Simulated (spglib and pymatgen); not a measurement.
**Na$_{3}$PS$_{4}$ in I-43m**

Space group I-43m (No. 217); a = b = c = 6.947 Å, α = β = γ = 90.00°

| atom | site | symmetry | x | y | z |
|---|---|---|---|---|---|
| Na | 6b | -42.m | 0.0000 | 0.0000 | 0.5000 |
| P | 2a | -43m | 0.0000 | 0.0000 | 0.0000 |
| S | 8c | .3m | 0.3292 | 0.3292 | 0.3292 |

All Na atoms are moved by 0.15 Å along [100], the rest is kept.

### Question
What space group results, and how do the sites split?

### Answer
Orthorhombic, point group mm2 (order 4, from 24), Pearson symbol oF32. Geometry alone; nothing is said of energy. Sites in one of the equivalent settings:

Space group Fmm2 (No. 42); a = b = 9.8241 Å, c = 6.9467 Å, α = β = γ = 90.00°

```csv
atom,site,symmetry,x,y,z
Na,4a,mm2,0.0000,0.0000,0.5216
Na,8b,..2,0.2500,0.2500,0.0216
P,4a,mm2,0.0000,0.0000,0.0000
S,8c,m..,0.0000,0.3292,0.3292
S,8d,.m.,0.1708,0.0000,0.1708
```

Structure: Materials Project mp-985584, relaxed with DFT. (spglib and pymatgen; tolerance 0.01 Å.)
